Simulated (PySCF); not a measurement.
Homolysis of single bonds, series Al I-H. Gas-phase values, no solvent. Strings in code marks are SMILES.

All values below come from PySCF 2.14.0 with ωB97X-D3(BJ)/def2-TZVP // PBE0-D3(BJ)/def2-TZVP. 

```tsv
species	dipole moment (D)
whole molecule (`[I][Al]([I])[I]`)	0.00
radical fragment (`[I][Al][I]`)	(withheld)
whole molecule (`[AlH]([I])[I]`)	0.64
radical fragment (`[I][AlH]`)	1.44
whole molecule (`[AlH2][I]`)	1.09
radical fragment (`[AlH2]`)	0.44
whole molecule (`[AlH3]`)	0.00
```

Problem. Complete the blanks.

Solution. 
- radical fragment (`[I][Al][I]`), dipole moment (D): 1.14
